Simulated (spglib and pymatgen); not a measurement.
The cell below is in an arbitrary setting: basis, origin, orientation and order of atoms are not standard.

```cif
data_Cr6Ge2
_chemical_formula_sum 'Cr6 Ge2'
_space_group_name_H-M_alt 'P 1'
_space_group_IT_number 1
_cell_length_a 4.54939
_cell_length_b 7.87977
_cell_length_c 6.43381
_cell_angle_alpha 90.000
_cell_angle_beta 45.000
_cell_angle_gamma 125.264
loop_
_space_group_symop_operation_xyz
  'x, y, z'
loop_
_atom_site_label
_atom_site_type_symbol
_atom_site_fract_x
_atom_site_fract_y
_atom_site_fract_z
_atom_site_occupancy
Cr1 Cr 0.41265 0.50881 0.20403 1
Cr2 Cr 0.91265 0.00881 0.95403 1
Cr3 Cr 0.66265 0.75881 0.45403 1
Cr4 Cr 0.91265 0.50881 0.20403 1
Cr5 Cr 0.41265 0.00881 0.45403 1
Cr6 Cr 0.66265 0.25881 0.95403 1
Ge1 Ge 0.66265 0.00881 0.70403 1
Ge2 Ge 0.66265 0.50881 0.70403 1
```

Question: Reduce this cell to its standard setting and name the space group.

Answer: Cubic, point group m-3m, Pearson symbol cP8, A15 (Cr3Si type) structure; the primitive cell holds 8 atoms. Sites, in one of the equivalent choices of origin:

Space group Pm-3n (No. 223); a = 4.549 Å, b = 4.549 Å, c = 4.549 Å, α = 90.00°, β = 90.00°, γ = 90.00°

```
atom  site  symmetry       x       y       z
----  ----  --------  ------  ------  ------
Cr      6c     -4m.2  0.0000  0.5000  0.2500
Ge      2a      m-3.  0.0000  0.0000  0.0000
```

Coordinates from mp-20685 of the Materials Project (computed, not measured). Worked out with spglib and pymatgen to 0.01 Å.
